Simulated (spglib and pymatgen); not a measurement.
Space group R-3m, hexagonal axes (No. 166); a = b = 5.666 Å, c = 13.965 Å, α = β = 90.00°, γ = 120.00°

```
atom  site  symmetry       x       y       z
----  ----  --------  ------  ------  ------
Nd      6c        3m  0.0000  0.0000  0.1247
Al      9e      .2/m  0.0000  0.5000  0.0000
Ga      3b       -3m  0.0000  0.0000  0.5000
```

Problem. What layers does a cut along (100) meet, and what is the surface unit cell?

Solution. Surface mesh 5.666 Å × 13.965 Å, angle 90.0°, area 79.13 Å². The stacking repeats (up to a lateral shift) every 1.636 Å. Layers (atoms within 0.1 Å grouped), per mesh:

```csv
layer,height (Å),atoms,gap to next (Å)
1,0.00,Al2,0.82
2,0.82,Ga Al Nd2,0.82
```

Structure: Materials Project mp-1220320, relaxed with DFT. (spglib and pymatgen; tolerance 0.01 Å.)
